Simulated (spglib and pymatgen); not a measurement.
Space group Immm (No. 71); a = 4.404 Å, b = 6.883 Å, c = 14.503 Å, α = 90.00°, β = 90.00°, γ = 90.00°

```
atom  site  symmetry       x       y       z
----  ----  --------  ------  ------  ------
Tm      2a       mmm  0.0000  0.0000  0.0000
Tm      4j       mm2  0.0000  0.5000  0.1310
Cu      8l       m..  0.0000  0.3115  0.3281
Sn      4i       mm2  0.0000  0.0000  0.2163
Sn      4h       m2m  0.0000  0.2038  0.5000
```

Task: Decompose the zone-centre vibrations into irreducible representations and say which are IR or Raman active.

Result: Point group mmm, 11 atoms in the primitive cell, 33 modes. Γ = 5Ag + 2B1g + 3B2g + 5B3g + Au + 6B1u + 6B2u + 5B3u. Acoustic: B1u + B2u + B3u. IR active: 5B1u + 5B2u + 4B3u. Raman active: 5Ag + 2B1g + 3B2g + 5B3g. Silent: Au. (Labels as in phonopy's character tables, standard setting.)

Coordinates from mp-1101786 of the Materials Project (computed, not measured). By spglib and pymatgen, symprec 0.01 Å.
